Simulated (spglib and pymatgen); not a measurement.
NaTm(Pd3O4)2 structure problem

```cif
data_NaO8Pd6Tm
_chemical_formula_sum 'Na1 Tm1 Pd6 O8'
_space_group_name_H-M_alt 'Pm-3'
_space_group_IT_number 200
_space_group_name_Hall '-P 2 2 3'
_cell_length_a 5.74463
_cell_length_b 5.74463
_cell_length_c 5.74463
_cell_angle_alpha 90.000
_cell_angle_beta 90.000
_cell_angle_gamma 90.000
loop_
_atom_site_label
_atom_site_type_symbol
_atom_site_symmetry_multiplicity
_atom_site_Wyckoff_symbol
_atom_site_fract_x
_atom_site_fract_y
_atom_site_fract_z
_atom_site_occupancy
Na1 Na 1 b 0.50000 0.50000 0.50000 1
Tm1 Tm 1 a 0.00000 0.00000 0.00000 1
Pd1 Pd 6 f 0.00000 0.50000 0.25016 1
O1 O 8 i 0.23860 0.23860 0.23860 1
```

**Question.** Treat the ions as point charges Na +1, Tm +3, Pd +2, O -2: what are the Madelung potentials and the lattice sum per formula unit?

**Answer.** Ewald energy -366.46 eV per NaTm(Pd3O4)2 (-35358 kJ/mol). Potentials: Na (1b) -12.69 V, Tm (1a) -29.40 V, Pd (6f) -23.00 V, O (8i) 22.25 V (zero of potential: the cell average). This is the point-charge term alone, without repulsion, polarisation or covalency.

Structure: Materials Project mp-1209959, relaxed with DFT. Analysis: spglib and pymatgen, 0.01 Å.
